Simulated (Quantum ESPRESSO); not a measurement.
```
KNbO2S
1.0
    4.92595     0.00000     0.00000
    0.00000     4.04781     0.00000
    0.00000     0.00000     4.04781
K Nb S O
1 1 1 2
Direct
  0.00000   0.00000   0.00000
  0.50000   0.50000   0.50000
  0.00000   0.50000   0.50000
  0.50000   0.00000   0.50000
  0.50000   0.50000   0.00000
```
The cell was made here from a computed Materials Project entry: one of 3 O replaced by S, cell and atoms relaxed (PBE without dispersion, pw.x of a modified build of Quantum ESPRESSO, symmetry kept). The parent is KNbO3 in Pm-3m. The swapped cell is a model, not a known phase. Stability against distortions was not tested. The run has no spin polarisation.

A lattice sum over point charges, one formal value an element (K +1, Nb +5, O -2, S -2), with no Sternheimer factor, costs far less than a self-consistent run. Taken along the main axis of each site's self-consistent tensor, it gives:

```csv
site,"V along that axis, point charges (a.u.)"
K (atom 1),0.015
Nb (atom 2),0.056
S (atom 3),0.124
"O (atoms 4, 5)",-0.155
```

### Question
How do the values of a PBE PAW density (pw.x of Quantum ESPRESSO, JTH datasets) with the all-electron reconstruction of Petrilli and co-workers compare?

### Answer
| site | Vzz, PAW (a.u.) | PAW over point charges |
|---|---|---|
| K | 0.310 | 20 |
| Nb | 1.530 | 27 |
| S | 0.698 | 5.6 |
| O | -0.302 | 1.9 |
  Cores are frozen. Against all-electron runs on small test molecules, this scheme's |Vzz| missed by +10 % on K, −3 % on S, −2 to +6 % on O. Nb had no test against all-electron runs.
